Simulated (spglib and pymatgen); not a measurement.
Space group I4/mmm (No. 139); a = 3.9072 Å, b = 3.9072 Å, c = 12.0076 Å, α = 90.00°, β = 90.00°, γ = 90.00°

```csv
atom,site,symmetry,x,y,z
Sm,4e,4mm,0.0000,0.0000,0.3502
Cu,2a,4/mmm,0.0000,0.0000,0.0000
O,4d,-4m2,0.0000,0.5000,0.2500
O,4c,mmm.,0.0000,0.5000,0.0000
```

Q: Expand the sites to the full conventional cell.

A: 14 atoms, in fractional coordinates:

```csv
atom,x,y,z
Sm,0.0000,0.0000,0.3502
Sm,0.0000,0.0000,0.6498
Sm,0.5000,0.5000,0.1498
Sm,0.5000,0.5000,0.8502
Cu,0.0000,0.0000,0.0000
Cu,0.5000,0.5000,0.5000
O,0.0000,0.5000,0.2500
O,0.0000,0.5000,0.7500
O,0.5000,0.0000,0.2500
O,0.5000,0.0000,0.7500
O,0.0000,0.5000,0.0000
O,0.0000,0.5000,0.5000
O,0.5000,0.0000,0.0000
O,0.5000,0.0000,0.5000
```

The structure is the DFT-relaxed one (GGA, GGA+U or r2SCAN) of Materials Project entry mp-4210. (spglib and pymatgen; tolerance 0.01 Å.)
